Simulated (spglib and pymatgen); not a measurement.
Simulated powder pattern, Cu Kα1, λ = 1.54056 Å (kinematic, ideal powder, no thermal factors, no anomalous dispersion; the 14 strongest lines at most, above 1 %, up to 2θ = 90°):

```tsv
2θ (°)	I/Imax (%)
25.65	23
26.26	100
27.30	31
31.16	14
33.79	29
40.06	54
43.59	38
45.68	49
53.12	19
53.45	14
62.35	14
72.28	11
80.63	13
83.01	11
```

Q: Which structure gives this pattern?
A) Y4MgS7, Cm (No. 8), a = 12.6171 Å, b = 3.8108 Å, c = 11.4993 Å, α = γ = 90.00°, β = 104.89°
B) YAgS2, R3m, hexagonal axes (No. 160), a = b = 3.9689 Å, c = 20.8184 Å, α = β = 90.00°, γ = 120.00°
C) Y4MnS7, Cm (No. 8), a = 12.5570 Å, b = 3.8052 Å, c = 11.4614 Å, α = γ = 90.00°, β = 105.16°
D) YGaAg, C2/m (No. 12), a = 10.4926 Å, b = 4.5102 Å, c = 7.1873 Å, α = γ = 90.00°, β = 132.12°

A: B, YAgS2, R3m, hexagonal axes (No. 160), a = b = 3.9689 Å, c = 20.8184 Å, α = β = 90.00°, γ = 120.00°

Other candidates: Y4MgS7, DFT-relaxed, Materials Project mp-1216098; Y4MnS7, DFT-relaxed, Materials Project mp-1216113; YGaAg, DFT-relaxed, Materials Project mp-1215988.

Coordinates from mp-1096795 of the Materials Project (computed, not measured). (spglib and pymatgen; tolerance 0.01 Å.)
